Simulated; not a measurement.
# Stack of 2H-MoS2 under 2H-WSSe, unshifted in a perpendicular field, part 4 of 4

Aim: how the stack of 2H-MoS2 under 2H-WSSe, unshifted screens a field along its normal, and what the field does to its bands. A positive field points along +c.

Plane-wave DFT, PBE-D3(BJ), built-in PAW (the session's first sound run).

So far, gap along the path (eV): step 3 (atoms held, field 0, PBE D3(BJ)) 0.748; step 6 (field 0.15 V/Å, PBE D3(BJ)) 0.550; step 7 (field 0.25 V/Å, PBE D3(BJ)) 0.424; step 8 (field -0.25 V/Å, PBE D3(BJ)) 1.09; step 13 (PBE spin-orbit, k-mesh 12×12×1, other threshold) 0.530.

## Step 14: With spin-orbit coupling, k-mesh 12×12×1, field -0.2 V/Å

Level of this step: plane-wave DFT, PBE, fully relativistic PAW with spin-orbit coupling.

The same in a field along the normal.

input.yaml

```yaml
crystal:
  lattice:
    - [3.1855608248, 0.0, 0.0]
    - [-1.5927804124, 2.7587765996, 0.0]
    - [0.0, 0.0, 27.9789332423]
  atoms:
    - { symbol: S, position: [0.3333333333, 0.6666666667, 0.3216705913] }
    - { symbol: Mo, position: [0.0, 0.0, 0.3773158413] }
    - { symbol: S, position: [0.3333333333, 0.6666666667, 0.4328910031] }
    - { symbol: Se, position: [0.3333333333, 0.6666666667, 0.5608615798] }
    - { symbol: W, position: [0.0, 0.0, 0.6227357962] }
    - { symbol: S, position: [0.3333333333, 0.6666666667, 0.6783294087] }
kpoints:
  mp_grid: { grid: [12, 12, 1] }
  band_path: { path: [[0, 0, 0], [0.12, 0, 0]], npoints: 24 }
hamiltonian:
  xc: pbe
  pseudopotentials: { kind: paw_fr }
magnetization:
  noncollinear: true
  spin_orbit: true
scf:
  occupations: { method: fermi_dirac, width: 0.05 }
  convergence: { dr2_threshold: 1.0e-09 }
efield:
  axis: 3
  dipole_correction: true
  ramp_position: 0.97
  ramp_width: 0.06
  amplitude: -0.2
output:
  write_potential: true
  write_density: true
  volumetric_format: npy
```

Launch:

```console
> dft run input.yaml --threads 4 --pin off --max-ram 6144MiB --backend cpu --events-out ev --progress --plain --runs-dir out
```

Numbers of over 12 decimals in the logs are rounded to 6 here.

The program printed:

```text
[...]
Crystal: 6 atoms, lattice volume = 245.886 Å³
Basis set: ecut = 420 eV, 4881 PW (Γ)
Bands: 76, of which v1, the nominal top of the filled ones, is band 62 counted from 1 (61 counted from 0)
Symmetry: 6 space group operations + 6 with time reversal
[...]
k-points: 19 of 144 (time reversal used)
[...]
k-point 0: bands = [... 58 lower, 1.5040, 1.5040, 1.9712, 1.9712, 4.1805, 4.1805, 4.2599, 4.2599, ... 10 higher]
  k-point 1: bands = [... 58 lower, 1.4691, 1.4950, 1.8967, 1.9176, 4.0802, 4.0859, 4.2193, 4.2278, ... 10 higher]
  k-point 2: bands = [... 58 lower, 1.2560, 1.2630, 1.6403, 1.6706, 3.7615, 3.7635, 4.0018, 4.0371, ... 10 higher]
  k-point 18: bands = [... 58 lower, 1.3694, 1.5183, 1.8896, 2.3063, 3.1038, 3.1069, 4.0022, 4.0558, ... 10 higher]
[key lines of the parts left out:]
SCF converged after 14 iterations
Magnetization: |M| = 0.0000 μB,  M = (+0.0000, +0.0000, +0.0000) μB
Free energy (F): -23546.711653 eV
Fermi energy:    2.687986 eV
Dipole field:    D = -0.099589 V/Å  (p = -0.135327 e·Å, saw-weighted, corrected)
```

It took 48 s on 4 threads of Intel Xeon 6975P-C (Granite Rapids), shared host; peak memory 2.1 GiB.

Numbers from this step:

* dipole along the normal: -0.1353 e·Å
* gap along the path: 2.006 eV
* smallest direct gap along the path: 2.139 eV
* gap, the smaller of path and mesh: 0.7976 eV

The dipole is -0.135 e·Å, and the gap 0.798 eV.

## Step 15: Spin splitting near the zone centre

This step: plane-wave DFT, PBE, fully relativistic PAW with spin-orbit coupling; spin splitting near the zone centre.

Levels that meet at the zone centre are followed outwards; a split that grows in proportion to k gives the Rashba parameter as ΔE/2k.

This step gave:

| Item | Value |
| --- | --- |
| largest split over 2k that stays linear in k | 0.6132 eV Å |

Groups of levels that meet at the zone centre and whose split, tested at two k, grows in proportion to k or stays under 1 meV; groups that fail this test are left out. Spin splitting, by row:

| level at the first point (eV from the Fermi level) | states | split at k = 0.034 1/A (eV) | split over 2k (eV Å) |
| --- | --- | --- | --- |
| -1.854 | 2 | 0.0419 | 0.6132 |
| -1.184 | 2 | 0.0085 | 0.1244 |
| -0.7168 | 2 | 0.0039 | 0.05708 |
| 1.572 | 2 | 1.00e-4 | 0 |

## Step 16: A changed input: efield.ramp_width = 0.04 and efield.amplitude = 0.2

This step: plane-wave DFT, PBE-D3(BJ), built-in PAW.

A run with a changed input: it repeats the earlier run at 0.03 V/Å with efield.ramp_width from 0.06 to 0.04 and efield.amplitude from 0.03 to 0.2.

input.yaml, the sections that differ from step 14:

```yaml
kpoints:
  mp_grid: { grid: [18, 18, 1] }
  band_path:
    path: [[0, 0, 0], [0.5, 0, 0], [0.33333333, 0.33333333, 0], [0, 0, 0]]
    npoints: 16
hamiltonian:
  xc: pbe
  dispersion: d3bj
scf:
  occupations: { method: fermi_dirac, width: 0.05 }
  convergence: { dr2_threshold: 1.0e-10 }
efield:
  axis: 3
  dipole_correction: true
  ramp_position: 0.97
  ramp_width: 0.04
  amplitude: 0.2
# crystal, output: as in step 14
# magnetization: removed
```

The program printed:

```text
[...]
Crystal: 6 atoms, lattice volume = 245.886 Å³
Basis set: ecut = 420 eV, 4881 PW (Γ)
Bands: 38, of which v1, the nominal top of the filled ones, is band 31 counted from 1 (30 counted from 0)
Symmetry: 6 space group operations
[...]
k-points: 37 of 324 (time reversal used)
[...]
SCF iter   1: F=—  HF=-23524.797980 eV  |F-HF|=—  |Δ(HF+E_count)|=         —  Δρ=4.60e-2  dr2=8.31e0  ethr=3.10e-3  p=0.119 e·Å  D=8.73e-2 V/Å  ΔV_dip=-2.44 eV  dr2_dipole=1.05e-1  V_vac-E_F(+/−)=6.71/4.04 eV  ⟨swp⟩=10.8  Hψ=7092  notcnv=0
[...]
SCF iter  18: F=-23522.930393 eV  HF=-23522.930393 eV  |F-HF|=4.00e-11  |Δ(HF+E_count)|=  1.64e-10  Δρ=1.11e-7  dr2=3.45e-11  ethr=1.00e-12  p=0.071 e·Å  D=5.21e-2 V/Å  ΔV_dip=-1.46 eV  dr2_dipole=1.00e-11  V_vac-E_F(+/−)=6.80/3.14 eV  ⟨swp⟩=9.5  Hψ=3902  notcnv=0
SCF 1 converged in 18 iterations: F = -23522.930393 eV  dr2 = 3.45e-11
[...]
SCF converged after 18 iterations
Free energy (F): -23522.930393 eV
[...]
Internal energy: -23522.930282 eV  (E = F + TS)
E sigma→0 (E₀):  -23522.930338 eV
Entropy (-TS):   -0.000111 eV (-0.019 meV/atom)
Fermi energy:    2.637197 eV
Dipole field:    D = 0.052104 V/Å  (p = 0.070802 e·Å, saw-weighted, corrected)
Work function:   not extracted (applied field tilts the vacuum); planar V_es + V_field profile in the machine report
[...]
--- Band table (eV; the first three rows and the last of 37) ---
  k-point 0: bands = [... 27 lower, 1.2814, 1.2814, 1.3440, 2.1939, 3.9912, 3.9912, 4.2551, 4.2551, ... 3 higher]
  k-point 1: bands = [... 27 lower, 1.1646, 1.2051, 1.4072, 2.1781, 3.9226, 4.0743, 4.1263, 4.2019, ... 3 higher]
  k-point 2: bands = [... 27 lower, 1.0059, 1.0186, 1.3815, 2.1085, 3.8001, 3.8447, 4.0582, 4.2952, ... 3 higher]
  k-point 36: bands = [... 27 lower, -0.8924, -0.0204, 1.2119, 2.3899, 2.8758, 4.2948, 4.3683, 4.7695, ... 3 higher]
```

Run time: 16 s. Hardware: 4 threads; peak memory 0.85 GiB.

Numbers from this step:

```
energy at zero smearing            : -23522.9303 eV
dipole along the normal            : 0.07080 e·Å
gap along the path                 : 0.4859 eV
smallest direct gap along the path : 0.4859 eV
gap, the smaller of path and mesh  : 0.4859 eV
```

The electronic bands at the labelled points (eV, zero at the Fermi level of the run, which the smearing sets inside the gap):

| point | band 28 | band 29 | band 30 | band 31 | band 32 | band 33 | band 34 | band 35 |
| --- | --- | --- | --- | --- | --- | --- | --- | --- |
| Γ | -1.36 | -1.36 | -1.29 | -0.44 | 1.35 | 1.35 | 1.62 | 1.62 |
| halfway | -2.19 | -1.88 | -1.69 | -1.14 | 0.77 | 0.96 | 1.43 | 1.92 |
| M | -2.40 | -1.98 | -1.19 | -1.10 | 0.83 | 1.34 | 2.39 | 2.66 |
| halfway | -2.93 | -2.47 | -1.72 | -0.59 | 0.71 | 1.63 | 2.09 | 2.29 |
| K | -3.53 | -2.66 | -1.43 | -0.25 | 0.24 | 1.66 | 1.73 | 2.13 |
| halfway | -2.26 | -2.20 | -1.64 | -0.95 | 0.54 | 1.06 | 1.21 | 1.63 |
| Γ | -1.36 | -1.36 | -1.29 | -0.44 | 1.35 | 1.35 | 1.62 | 1.62 |

| quantity | this run | earlier run | difference |
| --- | --- | --- | --- |
| dipole along the normal (e·Å) | 0.07080 | -0.01701 | 0.088 |
| gap along the path (eV) | 0.4859 | 0.7076 | -0.22 |
| smallest direct gap along the path (eV) | 0.4859 | 0.7076 | -0.22 |

The applied field differs, and the slope found earlier predicts a dipole of 0.0705 e·Å; this run gives 0.0708 e·Å, in line with it.

Besides the dipole, what moves beyond 0.01 in its unit (for the dipole 0.5 % and 5e-5 e·Å): gap along the path (-0.222 eV) and smallest direct gap along the path (-0.222 eV).

## Step 17: Varying the input

This step: plane-wave DFT, PBE-D3(BJ), built-in PAW, but for the change named below.

Another changed input: it repeats the earlier run at 0.03 V/Å with hamiltonian.xc from pbe to revpbe, scf.mixing.algorithm to broyden, scf.mixing.beta to 0.9, scf.mixing.ndim to 2 and scf.lower_state_search to light.

Edit input.yaml of step 16 so:

```diff
@@ -18,3 +18,3 @@
 hamiltonian:
-  xc: pbe
+  xc: revpbe
   dispersion: d3bj
@@ -23,2 +23,4 @@
   convergence: { dr2_threshold: 1.0e-10 }
+  mixing: { algorithm: broyden, beta: 0.9, ndim: 2 }
+  lower_state_search: light
 efield:
@@ -27,4 +29,4 @@
   ramp_position: 0.97
-  ramp_width: 0.04
-  amplitude: 0.2
+  ramp_width: 0.06
+  amplitude: 0.03
 output:
```

The program printed:

```text
[...]
Crystal: 6 atoms, lattice volume = 245.886 Å³
Basis set: ecut = 420 eV, 4881 PW (Γ)
Bands: 38, of which v1, the nominal top of the filled ones, is band 31 counted from 1 (30 counted from 0)
Symmetry: 6 space group operations
[...]
k-points: 37 of 324 (time reversal used)
[...]
SCF iter   1: F=—  HF=-23552.528948 eV  |F-HF|=—  |Δ(HF+E_count)|=         —  Δρ=4.58e-2  dr2=8.16e0  ethr=3.10e-3  p=0.018 e·Å  D=1.31e-2 V/Å  ΔV_dip=-0.37 eV  dr2_dipole=8.04e-2  V_vac-E_F(+/−)=5.55/5.14 eV  ⟨swp⟩=10.5  Hψ=7048  notcnv=0
[...]
SCF iter  34: F=—  HF=-23552.485924 eV  |F-HF|=—  |Δ(HF+E_count)|=    1.62e0  Δρ=3.81e-2  dr2=1.62e1  ethr=1.61e-6  p=0.063 e·Å  D=4.66e-2 V/Å  ΔV_dip=-1.30 eV  dr2_dipole=2.39e-2  V_vac-E_F(+/−)=4.34/4.87 eV  ⟨swp⟩=9.7  Hψ=13660  notcnv=0
[...]
iteration 34: the SCF's residuals had fallen too slowly under its mixing. It goes on by minimising its free energy, and can end on another state than longer mixing would; under `scf.algorithm: density_mixing` no SCF does so, but by `scf.convergence.dm_fallback`
SCF iter  35: F=—  HF=-23551.391906 eV  |F-HF|=—  |Δ(HF+E_count)|=    1.09e0  Δρ=2.21e-2  dr2=4.21e0  ethr=1.61e-6  p=-0.085 e·Å  D=-6.26e-2 V/Å  ΔV_dip=1.75 eV  dr2_dipole=1.64e-1  V_vac-E_F(+/−)=5.52/2.99 eV  ⟨swp⟩=6.8  Hψ=15925  notcnv=0
[...]
SCF iter  44: F=-23550.737888 eV  HF=-23550.737888 eV  |F-HF|=1.09e-11  |Δ(HF+E_count)|=  1.82e-11  Δρ=2.25e-8  dr2=3.77e-12  ethr=1.00e-12  p=-0.018 e·Å  D=-1.31e-2 V/Å  ΔV_dip=0.37 eV  dr2_dipole=1.18e-15  V_vac-E_F(+/−)=5.48/4.34 eV  ⟨swp⟩=1.6  Hψ=3052  notcnv=0
SCF 1 converged in 44 iterations: F = -23550.737888 eV  dr2 = 3.77e-12
[...]
SCF converged after 44 iterations
Free energy (F): -23550.737888 eV
[...]
Internal energy: -23550.737869 eV  (E = F + TS)
E sigma→0 (E₀):  -23550.737878 eV
Entropy (-TS):   -0.000019 eV (-0.003 meV/atom)
Fermi energy:    2.686765 eV
Dipole field:    D = -0.013084 V/Å  (p = -0.017779 e·Å, saw-weighted, corrected)
Work function:   not extracted (applied field tilts the vacuum); planar V_es + V_field profile in the machine report
[...]
--- Band table (eV; the first three rows and the last of 37) ---
  k-point 0: bands = [... 27 lower, 1.2225, 1.2225, 1.4714, 2.1400, 4.1376, 4.1376, 4.3984, 4.3984, ... 3 higher]
  k-point 1: bands = [... 27 lower, 1.1465, 1.1611, 1.4850, 2.1216, 4.0723, 4.2208, 4.2737, 4.3451, ... 3 higher]
  k-point 2: bands = [... 27 lower, 0.9615, 1.0394, 1.4378, 2.0466, 3.9634, 3.9930, 4.2026, 4.4407, ... 3 higher]
  k-point 36: bands = [... 27 lower, -0.7884, -0.0847, 1.3641, 2.3388, 3.0267, 4.3170, 4.4636, 4.9169, ... 3 higher]
```

The job ended after 82 s (4 threads; peak memory 1.1 GiB; 5.2 min of CPU time).

Numbers from this step:

* dipole along the normal: -0.01778 e·Å
* gap along the path: 0.6878 eV
* smallest direct gap along the path: 0.6878 eV
* gap, the smaller of path and mesh: 0.6878 eV

The electronic bands at the labelled points (eV, zero at the Fermi level of the run, which the smearing sets inside the gap):

| point | band 28 | band 29 | band 30 | band 31 | band 32 | band 33 | band 34 | band 35 |
| --- | --- | --- | --- | --- | --- | --- | --- | --- |
| Γ | -1.46 | -1.46 | -1.22 | -0.55 | 1.45 | 1.45 | 1.71 | 1.71 |
| halfway | -2.16 | -1.90 | -1.79 | -1.26 | 0.88 | 1.06 | 1.52 | 1.88 |
| M | -2.31 | -1.90 | -1.30 | -1.22 | 0.93 | 1.44 | 2.49 | 2.56 |
| halfway | -3.04 | -2.57 | -1.62 | -0.70 | 0.81 | 1.73 | 2.18 | 2.23 |
| K | -3.48 | -2.77 | -1.32 | -0.35 | 0.34 | 1.63 | 1.78 | 2.23 |
| halfway | -2.37 | -2.11 | -1.73 | -1.06 | 0.65 | 1.15 | 1.31 | 1.59 |
| Γ | -1.46 | -1.46 | -1.22 | -0.55 | 1.45 | 1.45 | 1.71 | 1.71 |

| quantity | this run | earlier run | difference |
| --- | --- | --- | --- |
| dipole along the normal (e·Å) | -0.01778 | -0.01701 | -7.7e-4 |
| gap along the path (eV) | 0.6878 | 0.7076 | -0.020 |
| smallest direct gap along the path (eV) | 0.6878 | 0.7076 | -0.020 |

What moves beyond 0.01 in its unit (for the dipole 0.5 % and 5e-5 e·Å): dipole along the normal (-0.000772 e·Å), gap along the path (-0.0198 eV) and smallest direct gap along the path (-0.0198 eV).

## Step 18: Outcome

```
gap without field                                        : 0.748 eV
ionisation energy, upper face                            : 5.73 eV
electron affinity, upper face                            : 4.98 eV
step between the vacuum levels                           : 0.668 eV
equivalent conductor thickness, atoms held               : 10.6 Å
equivalent conductor thickness, atoms relaxed            : 10.6 Å
largest split over 2k that stays linear in k at -0.2 V/Å : 0.613 eV Å
```

What this shows: The induced dipole equals that of a perfect conductor 10.59 Å thick, while the outer atoms lie 9.98 Å apart; an out-of-plane ε follows only once a thickness t is chosen, by 1 − 1/ε = 10.59 Å / t. The two faces differ: the vacuum level above lies 0.67 eV higher than the one below. The gap goes from 0.75 eV to 1.09 eV at -0.25 V/Å. With the field reversed the gap is 0.42 eV at 0.25 V/Å. Semilocal functionals give gaps that are too small, and excitons are not included. The field series itself is without spin-orbit coupling.

[Logs are printed without paths, hosts, clocks, repeated set-up lines and the standing remarks that a program may print on its own settings, such as how far it seeks lower states.]

[Hosts, paths, dates, database ids (printed as entryN), source tags and the programs' standing remarks are cut or masked in the printed files.]

[Maps of the electrostatic potential energy from the program leave out the sawtooth potential of an applied field or a dipole correction, so their vacuum need not be flat; planar profiles and work functions include it.]
